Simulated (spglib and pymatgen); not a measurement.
A powder of KY3F10 is cubic.

Simulated powder pattern, Mo Kα, λ = 0.71073 Å (kinematic, ideal powder, no thermal factors, no anomalous dispersion; the 18 strongest lines at most, above 1 %, up to 2θ = 45°):

```json
[
 {"2θ (°)": "7.07", "I/Imax (%)": "14"},
 {"2θ (°)": "10.00", "I/Imax (%)": "18"},
 {"2θ (°)": "12.26", "I/Imax (%)": "100"},
 {"2θ (°)": "14.16", "I/Imax (%)": "36"},
 {"2θ (°)": "18.43", "I/Imax (%)": "15"},
 {"2θ (°)": "20.08", "I/Imax (%)": "62"},
 {"2θ (°)": "21.01", "I/Imax (%)": "9.3"},
 {"2θ (°)": "21.31", "I/Imax (%)": "11"},
 {"2θ (°)": "23.59", "I/Imax (%)": "72"},
 {"2θ (°)": "24.66", "I/Imax (%)": "14"},
 {"2θ (°)": "28.55", "I/Imax (%)": "12"},
 {"2θ (°)": "31.17", "I/Imax (%)": "24"},
 {"2θ (°)": "32.00", "I/Imax (%)": "13"},
 {"2θ (°)": "35.15", "I/Imax (%)": "24"},
 {"2θ (°)": "37.36", "I/Imax (%)": "14"},
 {"2θ (°)": "40.81", "I/Imax (%)": "5.4"},
 {"2θ (°)": "42.77", "I/Imax (%)": "19"},
 {"2θ (°)": "43.41", "I/Imax (%)": "9.7"}
]
```

**Question.** Index the lines and give the lattice centring and cell parameters.

**Answer.** Centring F, a = 11.531 Å, b = 11.531 Å, c = 11.531 Å, α = 90.00°, β = 90.00°, γ = 90.00°. Lines: 7.07° (200), 10.00° (220), 12.26° (222), 14.16° (400), 18.43° (333)+(511), 20.08° (440), 21.01° (531), 21.31° (442)+(600), 23.59° (622), 24.66° (444), 28.55° (800), 31.17° (662), 32.00° (840), 35.15° (844), 37.36° (10 2 2)+(666), 40.81° (880), 42.77° (10 6 2), 43.41° (884)+(12 0 0). The structure behind the pattern has space group Fm-3m (No. 225); the lines alone need not fix it.

Coordinates from mp-2943 of the Materials Project (computed, not measured). Worked out with spglib and pymatgen to 0.01 Å.
